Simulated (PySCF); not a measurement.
Gas-phase reaction: 3 c-Si₃H₆ + 4 SiH₃F = SiF₄ + 3 i-Si₄H₁₀

Energies from PySCF, thermal terms from the rigid-rotor harmonic-oscillator model, ideal gas at 1 bar. † marks an energy on the PBE0/def2-TZVP geometry and frequencies; other levels use their own. MP2 and CCSD(T) freeze the core. 6-31G* has spherical d functions here. All species are closed-shell singlets. c-Si₃H₆: computed as isolated molecules; such fragments, hydroxides, amides, oligomers or adducts are transient or little studied in the gas. MP2 isn't extrapolated to the basis-set limit. CCSD(T) isn't extrapolated to the basis-set limit.

```tsv
level	ΔH°(298 K), kJ
BLYP/def2-TZVP†	-455
CCSD(T)/def2-SVP†	-532
HF/6-31G*	-549
M06-2X/def2-TZVP†	-516
MP2/def2-SVP†	-538
PBE/def2-SVP	?
PBE/def2-TZVP†	?
PBE0/def2-TZVP	?
ωB97M-V/def2-TZVP†	?
ωB97X-V/def2-TZVP†	-538
```

**Question.** Complete the blanks.

**Answer.** 
- PBE/def2-SVP, ΔH°(298 K), kJ: -509
- PBE/def2-TZVP†, ΔH°(298 K), kJ: -488
- PBE0/def2-TZVP, ΔH°(298 K), kJ: -513
- ωB97M-V/def2-TZVP†, ΔH°(298 K), kJ: -526
